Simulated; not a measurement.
A self-consistent single point of CaZn3Se4 (P-43m, 8 atoms in the cell) with the unnamed code.

Method: HSE06, default PAW files made with PBE (plane waves; the unnamed code).

```xyz
8
Lattice="5.9712 0.0000 0.0000 0.0000 5.9712 0.0000 0.0000 0.0000 5.9712" Properties=species:S:1:pos:R:3 pbc="T T T"
Ca     0.0000     0.0000     0.0000
Zn     0.0000     2.9856     2.9856
Zn     2.9856     0.0000     2.9856
Zn     2.9856     2.9856     0.0000
Se     4.3636     4.3636     1.6076
Se     4.3636     1.6076     4.3636
Se     1.6076     1.6076     1.6076
Se     1.6076     4.3636     4.3636
```

Reference input (self-consistent single point, DFT, HSE06, plane waves, default PAW files made with PBE): basis.ecutwfc = 30.9 Ry; kpoints.mp_grid.grid = 3 3 3; hamiltonian.xc = hse06; hamiltonian.pseudopotentials = {kind: paw} (the program's default PAW files); scf.occupations.method = fixed. This run's input differs from it in these lines:

Input for the unnamed code:
```diff
@@ -17,3 +17,3 @@
 kpoints:
-  mp_grid: { grid: [3, 3, 3] }
+  mp_grid: { grid: [3, 3, 3], shift: [0.5, 0.5, 0.5] }
 hamiltonian:
```

Output (repeated stretches shortened):

```
   [... inner SCF lines left out ...]
SCF 1 stopped early in 3 iterations: F = -33657.568952 eV  dr2 = 9.20e-5
Functional: x = pbe(κ = 0.804, μ = 0.2195149727645171) + 0.25 (exact − pbe) at short range (hse, ω = 0.20786987370883472 Å⁻¹), c = pbe(β = 0.06672455060314922); HSE06 as pw.x's `hse` composes it (authors' and Libxc's form: `xc: wpbeh`)
Exchange kernel: α = 0.2500, screened, ω = 0.2079 Å⁻¹, Wigner–Seitz truncation, v(0) = 1042.1614 eV·Å³, q-mesh 3×3×3, nearest image of the exchange supercell L = 17.91 Å, pair-density grid 27×27×27, without the augmentation charges, whose exchange [...]
   [... lines left out ...]
hybrid outer 2: dexx = +4.386e-6 eV, tail = 1.34e-7 eV, Δε = 4.71e-3 eV (about 1.51e-4 eV left of the loop's levels), ΔF = 3.38e-3 eV/Å (tail 1.06e-3)
Exchange kernel: α = 0.2500, screened, ω = 0.2079 Å⁻¹, Wigner–Seitz truncation, v(0) = 1042.1614 eV·Å³, q-mesh 3×3×3, nearest image of the exchange supercell L = 17.91 Å, pair-density grid 27×27×27, without the augmentation charges, whose exchange [...]
SCF 4 converged in 2 iterations: F = -33664.954905 eV  dr2 = 1.03e-9
hybrid outer 3: dexx = +1.626e-9 eV, tail = 2.99e-9 eV, Δε = 8.15e-5 eV (about 2.31e-5 eV left of the loop's levels), ΔF = 9.06e-6 eV/Å (tail 2.00e-4)
the search or the solves at the SCF's close seem to have found levels that the self-consistency loop had missed (the run counts 1) …
hybrid SCF converged: 3 outer / 14 inner (+3 warm-up), last move |dexx| = 1.63e-9 eV, tail = 2.99e-9 eV
Stability not checked (fock_operator)
Free energy (F): -33664.954905 eV
Frozen-core exchange: fock
Internal energy: -33664.954905 eV  (E = F + TS)
E sigma→0 (E₀):  -33664.954905 eV
Fermi energy:    4.464131 eV
--- Forces (eV/Å), atoms counted from 1 ---
   [... lines left out ...]
  atom   8  Se     0.00804134    -0.00804134    -0.00804134
--- Stress (GPa, compression-positive) ---
       -1.147489       0.000000       0.000000
        0.000000      -1.147489      -0.000000
        0.000000      -0.000000      -1.147489
  P = ⅓ Tr σ = -1.1475 GPa (-11.475 kbar)
  The stress holds the Pulay correction. Without it, at fixed plane waves, as pw.x and ABINIT print it: P = -1.2065 GPa
```

The run converged, with 17 iterations in all over 4 SCF loops. Against the reference run the free energy is nearly the same (within 1 meV/atom), the pressure stays at -1.15 GPa, the largest force moves little (0.012 to 0.014 eV/Å) and the gap on the mesh goes from 2.287 to 3.485 eV.

The starting cell comes from a database of computed structures (which also holds hypothetical and non-ambient phases and stackings), without a prior relaxation at this level. Its lattice was rescaled by a random factor within 2.5 % of one. The unnamed code's pressure includes its estimate of the finite-basis (Pulay) stress. Another mesh or the band path of this cell gives a smaller gap, so this value is not converged in the mesh.

Cost on one core of a shared machine: roughly 3 min.
